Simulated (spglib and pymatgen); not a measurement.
```
CELL_PARAMETERS angstrom
      7.27741     0.00000     0.00000
     -3.63871     6.30242     0.00000
      0.00000     0.00000     4.07708
ATOMIC_POSITIONS crystal
  Pr 0.41985 0.41985 0.50000
  Pr 0.00000 0.58015 0.50000
  Pr 0.58015 0.00000 0.50000
  Al 0.77630 0.77630 0.00000
  Al 0.00000 0.22370 0.00000
  Al 0.22370 0.00000 0.00000
  Cu 0.66667 0.33333 0.00000
  Cu 0.33333 0.66667 0.00000
  Cu 0.00000 0.00000 0.50000
```

### Question
Convert this structure to an XYZ file.

### Answer

```xyz
9
Lattice="7.2774 0.0000 0.0000 -3.6387 6.3024 0.0000 0.0000 0.0000 4.0771" Properties=species:S:1:pos:R:3 pbc="T T T"
Pr     1.5277     2.6461     2.0385
Pr    -2.1110     3.6564     2.0385
Pr     4.2220     0.0000     2.0385
Al     2.8247     4.8926     0.0000
Al    -0.8140     1.4099     0.0000
Al     1.6280     0.0000     0.0000
Cu     3.6387     2.1008     0.0000
Cu     0.0000     4.2016     0.0000
Cu     0.0000     0.0000     2.0385
```

The structure is the DFT-relaxed one (GGA, GGA+U or r2SCAN) of Materials Project entry mp-1078692. Worked out with spglib and pymatgen to 0.01 Å.
